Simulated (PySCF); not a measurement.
SiClI₃, SMILES Cl[Si](I)(I)I.

Geometry optimised at PBE-D3(BJ)/def2-SVP. The def2 effective core potentials stand for the cores of I; spin–orbit coupling is left out.

All values below come from PySCF with TDA-PBE/def2-SVPD.

Vertical excitations; the highest root listed may be one member of a degenerate set. Isolated molecule, no solvent. State labels are in the subgroup Cs.

```json
[
 {"state": "S1", "symmetry": "A\"", "energy (eV)": "3.32", "λ (nm)": "374", "f": "0.000", "main pairs": "HOMO→LUMO 100 %"},
 {"state": "S2", "symmetry": "A'", "energy (eV)": "3.52", "λ (nm)": "352", "f": "0.005", "main pairs": "HOMO−1→LUMO (degenerate set)"},
 {"state": "S3", "symmetry": "A\"", "energy (eV)": "3.52", "λ (nm)": "352", "f": "0.005", "main pairs": "HOMO−2→LUMO (degenerate set)"},
 {"state": "S4", "symmetry": "A\"", "energy (eV)": "4.07", "λ (nm)": "304", "f": "0.014", "main pairs": "HOMO−3→LUMO (degenerate set)"},
 {"state": "S5", "symmetry": "A'", "energy (eV)": "4.07", "λ (nm)": "304", "f": "0.014", "main pairs": "HOMO−4→LUMO (degenerate set)"},
 {"state": "S6", "symmetry": "A'", "energy (eV)": "4.12", "λ (nm)": "301", "f": "0.006", "main pairs": "HOMO−5→LUMO 98 %"},
 {"state": "S7", "symmetry": "A\"", "energy (eV)": "5.03", "λ (nm)": "247", "f": "0.000", "main pairs": "HOMO−6→LUMO, HOMO→LUMO+2 (degenerate set)"},
 {"state": "S8", "symmetry": "A'", "energy (eV)": "5.03", "λ (nm)": "247", "f": "0.000", "main pairs": "HOMO−7→LUMO, HOMO→LUMO+1 (degenerate set)"},
 {"state": "S9", "symmetry": "A\"", "energy (eV)": "5.13", "λ (nm)": "242", "f": "0.030", "main pairs": "HOMO→LUMO+2, HOMO−6→LUMO, HOMO−2→LUMO+3 (degenerate set)"},
 {"state": "S10", "symmetry": "A'", "energy (eV)": "5.13", "λ (nm)": "242", "f": "0.030", "main pairs": "HOMO→LUMO+1, HOMO−7→LUMO, HOMO−1→LUMO+3 (degenerate set)"},
 {"state": "T1", "symmetry": "A\"", "energy (eV)": "3.05", "λ (nm)": "407", "f": "0", "main pairs": "HOMO→LUMO 100 %"},
 {"state": "T2", "symmetry": "A'", "energy (eV)": "3.24", "λ (nm)": "383", "f": "0", "main pairs": "HOMO−1→LUMO (degenerate set)"},
 {"state": "T3", "symmetry": "A\"", "energy (eV)": "3.24", "λ (nm)": "383", "f": "0", "main pairs": "HOMO−2→LUMO (degenerate set)"},
 {"state": "T4", "symmetry": "A\"", "energy (eV)": "3.74", "λ (nm)": "332", "f": "0", "main pairs": "HOMO−3→LUMO 99 %"}
]
```
Triplets are in the Tamm–Dancoff approximation.
